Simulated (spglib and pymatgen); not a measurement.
Space group Pc (No. 7); a = 5.586 Å, b = 5.728 Å, c = 9.680 Å, α = 90.00°, β = 125.23°, γ = 90.00°

| atom | site | symmetry | x | y | z |
|---|---|---|---|---|---|
| Ca | 2a | 1 | 0.7531 | 0.2044 | 0.7488 |
| La | 2a | 1 | 0.2392 | 0.2999 | 0.2477 |
| Mg | 2a | 1 | 0.9983 | 0.2465 | 0.4999 |
| Ta | 2a | 1 | 0.4987 | 0.2430 | 0.9993 |
| O | 2a | 1 | 0.6596 | 0.2177 | 0.2449 |
| O | 2a | 1 | 0.2675 | 0.0470 | 0.4570 |
| O | 2a | 1 | 0.8364 | 0.0537 | 0.0431 |
| O | 2a | 1 | 0.1640 | 0.5609 | 0.4563 |
| O | 2a | 1 | 0.7406 | 0.5355 | 0.0481 |
| O | 2a | 1 | 0.3425 | 0.7253 | 0.2550 |

Problem. Expand the sites to the full conventional cell.

Solution. 20 atoms, in fractional coordinates:

| atom | x | y | z |
|---|---|---|---|
| Ca | 0.7531 | 0.2044 | 0.7488 |
| Ca | 0.7531 | 0.7956 | 0.2488 |
| La | 0.2392 | 0.2999 | 0.2477 |
| La | 0.2392 | 0.7001 | 0.7477 |
| Mg | 0.9983 | 0.2465 | 0.5000 |
| Mg | 0.9983 | 0.7535 | 0.0000 |
| Ta | 0.4987 | 0.2430 | 0.9993 |
| Ta | 0.4987 | 0.7570 | 0.4993 |
| O | 0.6596 | 0.2177 | 0.2449 |
| O | 0.6596 | 0.7823 | 0.7449 |
| O | 0.2675 | 0.0470 | 0.4570 |
| O | 0.2675 | 0.9530 | 0.9570 |
| O | 0.8364 | 0.0537 | 0.0431 |
| O | 0.8364 | 0.9463 | 0.5431 |
| O | 0.1640 | 0.4391 | 0.9563 |
| O | 0.1640 | 0.5609 | 0.4563 |
| O | 0.7406 | 0.4645 | 0.5481 |
| O | 0.7406 | 0.5355 | 0.0481 |
| O | 0.3425 | 0.2747 | 0.7550 |
| O | 0.3425 | 0.7253 | 0.2550 |

Coordinates from mp-684801 of the Materials Project (computed, not measured). By spglib and pymatgen, symprec 0.01 Å.
